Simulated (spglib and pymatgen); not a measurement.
This cell was written in a non-standard basis with a shifted origin.

```yaml
crystal:
  lattice:
    - [-2.13131, 3.78122, -10.17055]
    - [4.70612, 10.96876, -0.64596]
    - [-0.33496, -3.13077, -5.23638]
  atoms:
    - { symbol: Al, position: [0.58204, 0.55190, 0.26116] }
    - { symbol: Al, position: [0.43414, 0.15394, 0.85292] }
    - { symbol: Al, position: [0.03618, 0.05190, 0.14884] }
    - { symbol: Al, position: [0.28654, 0.30613, 0.64804] }
    - { symbol: Al, position: [0.93637, 0.47075, 0.52691] }
    - { symbol: Al, position: [0.98000, 0.65394, 0.96524] }
    - { symbol: Al, position: [0.50809, 0.85292, 0.55704] }
    - { symbol: Al, position: [0.69891, 0.66604, 0.56980] }
    - { symbol: Al, position: [0.82322, 0.80613, 0.77888] }
    - { symbol: Al, position: [0.84415, 0.97075, 0.55849] }
    - { symbol: Al, position: [0.32515, 0.53980, 0.81732] }
    - { symbol: Al, position: [0.19296, 0.89971, 0.33520] }
    - { symbol: Al, position: [0.07981, 0.23509, 0.58717] }
    - { symbol: Al, position: [0.17203, 0.73509, 0.55559] }
    - { symbol: Al, position: [0.50809, 0.35292, 0.05704] }
    - { symbol: Al, position: [0.31727, 0.03980, 0.54428] }
    - { symbol: Al, position: [0.72964, 0.39971, 0.46604] }
    - { symbol: Al, position: [0.69103, 0.16604, 0.29676] }
    - { symbol: Fe, position: [0.55559, 0.97085, 0.89107] }
    - { symbol: Fe, position: [0.46059, 0.73499, 0.22301] }
    - { symbol: Fe, position: [0.22473, 0.47085, 0.19473] }
    - { symbol: Fe, position: [0.79145, 0.23499, 0.91935] }
```

Task: Find the space group, the conventional cell and the occupied Wyckoff positions.

Result: Monoclinic, point group 2/m, Pearson symbol mP22; the primitive cell holds 22 atoms. Sites, in one of the equivalent choices of origin:

Space group P2₁/c (No. 14); a = 6.1101 Å, b = 6.3083 Å, c = 8.6803 Å, α = 90.00°, β = 95.19°, γ = 90.00°

```tsv
atom	site	symmetry	x	y	z
Al	2a	-1	0.0000	0.0000	0.0000
Al	4e	1	0.5838	0.4532	0.2317
Al	4e	1	0.0791	0.3010	0.2271
Al	4e	1	0.3905	0.3131	0.4961
Al	4e	1	0.2197	0.6178	0.0461
Fe	4e	1	0.7364	0.1179	0.1654
```

The structure is the DFT-relaxed one (GGA, GGA+U or r2SCAN) of Materials Project entry mp-1191778. Worked out with spglib and pymatgen to 0.01 Å.
